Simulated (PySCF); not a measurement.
C5H2O5. Atoms are numbered in the order given.

```xyz
12

O      2.4691    -0.3319     0.0000
C      1.2868    -0.0840     0.0000
C      0.2206    -1.0973     0.0000
O      0.4941    -2.4044     0.0000
C     -1.0262    -0.5416     0.0000
O     -2.2031    -1.1564     0.0000
C     -0.9382     0.9458     0.0000
O     -1.8426     1.7348     0.0000
C      0.5724     1.2751     0.0000
O      1.0717     2.3611     0.0000
H      1.4621    -2.4982     0.0000
H     -2.0679    -2.1152     0.0000
```

Geometry optimised at ωB97X-D3(BJ)/def2-SVP. Other conformers were not sampled.

Calculation: PySCF with PBE/pcSseg-1.

GIAO shieldings, no solvent; atoms listed in one row are averaged. δ = σ(ref) − σ: ¹⁷O against H2O (σ = 334.3 ppm); ¹³C against TMS (σ = 182.0 ppm); ¹H against TMS (σ = 31.49 ppm), references at their B3LYP-D3(BJ)/def2-TZVP geometries, non-relativistic.

Q: Estimate the chemical shifts. (The exact figures need the calculation; the answer reports its results.)

A: 
```tsv
nucleus	atoms	count	δ (ppm)
¹⁷O	O10	1	757.2
¹⁷O	O8	1	662.6
¹⁷O	O1	1	592.8
¹⁷O	O6	1	138.6
¹⁷O	O4	1	104.2
¹³C	C9	1	203.3
¹³C	C2	1	185.8
¹³C	C7	1	184.2
¹³C	C5	1	160.1
¹³C	C3	1	158.4
¹H	H11	1	6.12
¹H	H12	1	5.08
```
